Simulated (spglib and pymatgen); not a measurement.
Simulated powder pattern, Co Kα, λ = 1.79026 Å (kinematic, ideal powder, no thermal factors, no anomalous dispersion; the 14 strongest lines at most, above 1 %, up to 2θ = 90°):

| 2θ (°) | I/Imax (%) |
|---|---|
| 35.79 | 100 |
| 38.65 | 14 |
| 41.12 | 28 |
| 43.59 | 22 |
| 44.01 | 66 |
| 48.50 | 20 |
| 50.89 | 21 |
| 51.23 | 19 |
| 52.13 | 31 |
| 55.52 | 18 |
| 68.46 | 13 |
| 71.47 | 14 |
| 75.84 | 13 |
| 76.94 | 13 |

Task: To which candidate does the pattern belong?
(A) NdGa2Co3, P6/mmm (No. 191), a = b = 9.0915 Å, c = 3.8489 Å, α = β = 90.00°, γ = 120.00°
(B) NdInCo2, Pmma (No. 51), a = 5.0976 Å, b = 4.0746 Å, c = 7.2324 Å, α = β = γ = 90.00°
(C) Nd5(In2Pt)2, Pbam (No. 55), a = 8.2643 Å, b = 18.6332 Å, c = 3.7846 Å, α = β = γ = 90.00°
(D) NdIn2Ni9, P4/mbm (No. 127), a = b = 8.2808 Å, c = 4.8613 Å, α = β = γ = 90.00°

Result: B, NdInCo2, Pmma (No. 51), a = 5.0976 Å, b = 4.0746 Å, c = 7.2324 Å, α = β = γ = 90.00°

Other candidates: NdGa2Co3, DFT-relaxed, Materials Project mp-1189391; NdIn2Ni9, DFT-relaxed, Materials Project mp-1190769; Nd5(In2Pt)2, DFT-relaxed, Materials Project mp-1210100.

The structure is the DFT-relaxed one (GGA, GGA+U or r2SCAN) of Materials Project entry mp-1078606. (spglib and pymatgen; tolerance 0.01 Å.)
